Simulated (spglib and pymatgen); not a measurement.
## Hg in P2₁/c

Space group P2₁/c (No. 14); a = 6.0740 Å, b = 6.4834 Å, c = 6.2467 Å, α = 90.00°, β = 113.49°, γ = 90.00°

```csv
atom,site,symmetry,x,y,z
Hg,2a,-1,0.0000,0.0000,0.0000
Hg,4e,1,0.5831,0.1427,0.2399
```

Question: List all atoms of the conventional cell.

Answer: 6 atoms, in fractional coordinates:

```
atom       x       y       z
----  ------  ------  ------
Hg    0.0000  0.0000  0.0000
Hg    0.0000  0.5000  0.5000
Hg    0.4169  0.6427  0.2601
Hg    0.4169  0.8573  0.7601
Hg    0.5831  0.1427  0.2399
Hg    0.5831  0.3573  0.7399
```

Coordinates from mp-1077098 of the Materials Project (computed, not measured). By spglib and pymatgen, symprec 0.01 Å.
